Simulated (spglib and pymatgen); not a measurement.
Space group I4mm (No. 107); a = b = 4.2117 Å, c = 9.8270 Å, α = β = γ = 90.00°

```csv
atom,site,symmetry,x,y,z
Gd,2a,4mm,0.0000,0.0000,0.0007
Si,2a,4mm,0.0000,0.0000,0.5848
Si,4b,2mm.,0.0000,0.5000,0.2349
Ir,2a,4mm,0.0000,0.0000,0.3461
```

List the strongest reflections for Cu Kα radiation (λ = 1.54184 Å).

Simulated powder pattern, Cu Kα, λ = 1.54184 Å (kinematic, ideal powder, no thermal factors, no anomalous dispersion; the 30 strongest lines at most, above 1 %, up to 2θ = 90°):

```tsv
2θ (°)	d (Å)	I/Imax (%)	hkl
18.05	4.913	22	(002)
22.97	3.871	50	(101)
30.00	2.978	63	(110)
34.69	2.586	100	(103)
35.24	2.547	42	(112)
36.58	2.457	3.7	(004)
42.95	2.106	44	(200)
46.94	1.936	8.4	(202)
48.01	1.895	12	(114)
49.26	1.850	14	(211)
51.30	1.781	18	(105)
56.16	1.638	4.2	(006)
56.35	1.633	51	(213)
57.65	1.599	4.0	(204)
62.36	1.489	15	(220)
64.98	1.435	17	(116)
65.50	1.425	3.2	(222)
67.38	1.390	2.8	(301)
69.07	1.360	15	(215)
70.74	1.332	13	(310)+(107)
73.21	1.293	7.8	(206)
73.37	1.290	12	(303)
73.70	1.285	10.0	(312)
77.75	1.228	2.2	(008)
82.36	1.171	5.1	(314)
83.31	1.160	3.2	(321)
84.88	1.142	4.5	(305)
85.51	1.136	3.2	(118)
88.81	1.102	5.0	(226)
88.96	1.100	15	(323)
```

Coordinates from mp-1069477 of the Materials Project (computed, not measured). By spglib and pymatgen, symprec 0.01 Å.
